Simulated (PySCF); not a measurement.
Gas-phase reaction: AlCl3.NH3 + AlH + Cl + N → 2 AlCl2NH2

Computed with PySCF and rigid-rotor harmonic-oscillator thermochemistry at 1 bar. † marks an energy on the PBE0/def2-TZVP geometry and frequencies; other levels use their own. MP2 freezes the core. Open shells (unrestricted): Cl (multiplicity 2), N (multiplicity 4); the rest are closed-shell singlets. Spin-orbit splitting is ignored; it lowers the true energy and changes the entropy of Cl. Adducts (AlCl3.NH3) have no counterpoise correction, and HF, PBE, BLYP, B3LYP and PBE0 lack dispersion. AlCl2NH2: computed as isolated molecules; such fragments, hydroxides, amides, oligomers or adducts are transient or little studied in the gas. MP2 isn't extrapolated to the basis-set limit.

MP2/def2-TZVPP† gives ΔH°(298 K) = -1058 kJ.

**Question.** What do HF/def2-TZVP†, BLYP/def2-TZVP†, PBE0/def2-TZVP give?

**Answer.** HF/def2-TZVP†: -694 kJ; BLYP/def2-TZVP†: -1031 kJ; PBE0/def2-TZVP: -1038 kJ. For scale, ΔH°(298 K) is -1058 kJ at this level, -1038 kJ at ωB97M-V/def2-TZVP†, and runs from -1485 to -629 kJ over the 19 levels computed.
